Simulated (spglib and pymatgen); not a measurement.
Space group R3m, hexagonal axes (No. 160); a = 4.225 Å, b = 4.225 Å, c = 20.751 Å, α = 90.00°, β = 90.00°, γ = 120.00°

```tsv
atom	site	symmetry	x	y	z
Zn	3a	3m	0.0000	0.0000	0.5002
Cd	3a	3m	0.0000	0.0000	0.9992
Se	3a	3m	0.0000	0.0000	0.8697
Se	3a	3m	0.0000	0.0000	0.3810
```

Problem. List all atoms of the conventional cell.

Solution. 12 atoms, in fractional coordinates:

| atom | x | y | z |
|---|---|---|---|
| Zn | 0.0000 | 0.0000 | 0.5002 |
| Zn | 0.3333 | 0.6667 | 0.1669 |
| Zn | 0.6667 | 0.3333 | 0.8335 |
| Cd | 0.0000 | 0.0000 | 0.9992 |
| Cd | 0.3333 | 0.6667 | 0.6659 |
| Cd | 0.6667 | 0.3333 | 0.3325 |
| Se | 0.0000 | 0.0000 | 0.8697 |
| Se | 0.3333 | 0.6667 | 0.5364 |
| Se | 0.6667 | 0.3333 | 0.2030 |
| Se | 0.0000 | 0.0000 | 0.3810 |
| Se | 0.3333 | 0.6667 | 0.0477 |
| Se | 0.6667 | 0.3333 | 0.7143 |

Coordinates from mp-1215486 of the Materials Project (computed, not measured). Analysis: spglib and pymatgen, 0.01 Å.
